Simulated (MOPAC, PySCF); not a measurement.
C2H3NO2, SMILES `O=CNC=O` (O–C–N–C torsion 0°, C–N–C–O torsion 0°), neutral singlet in the gas phase. 

Cartesian coordinates (Å):
```xyz
8

O      1.4710    -1.3412    -0.0072
C      1.2494    -0.1691    -0.0249
N     -0.0023     0.4304    -0.0083
C     -1.2475    -0.1815     0.0318
O     -1.4564    -1.3558     0.0596
H      2.0463     0.5994    -0.0579
H     -0.0078     1.4387    -0.0279
H     -2.0527     0.5790     0.0348
```
Charge 0, multiplicity 1.

All levels are single points at this geometry (PBE0-D4/def2-TZVP); Pople sets use spherical d functions. Orbital energies aren't observables, and empty levels follow the basis.

| level | HOMO (eV) | LUMO (eV) | gap (eV) | dipole (D) | vertical IE, Delta-SCF (eV) |
|---|---|---|---|---|---|
| B3LYP-D3(BJ)/def2-TZVP in PySCF | -7.45 | -1.56 | 5.89 | 5.61 | 9.96 |
| PBE-D3(BJ)/def2-TZVP in PySCF | -6.06 | -2.40 | 3.66 | 5.28 | 9.49 |
| PBE0-D4/def2-TZVP in PySCF | -7.68 | -1.29 | 6.39 | 5.62 | 9.97 |
| B3LYP/3-21G in PySCF | -6.86 | -0.76 | 6.10 | 5.21 | – |
| B3LYP/6-31G* in PySCF | -7.11 | -1.06 | 6.04 | 5.37 | 9.75 |
| BP86/6-31G* in PySCF | -5.83 | -2.04 | 3.79 | 5.10 | – |
| M06-2X/6-31G* in PySCF | -9.04 | 0.23 | 9.28 | 5.52 | – |
| PM6 in MOPAC | -10.44 | -0.17 | 10.27 | 6.02 | – |
| PM7 in MOPAC | -10.42 | 0.18 | 10.61 | 5.92 | – |
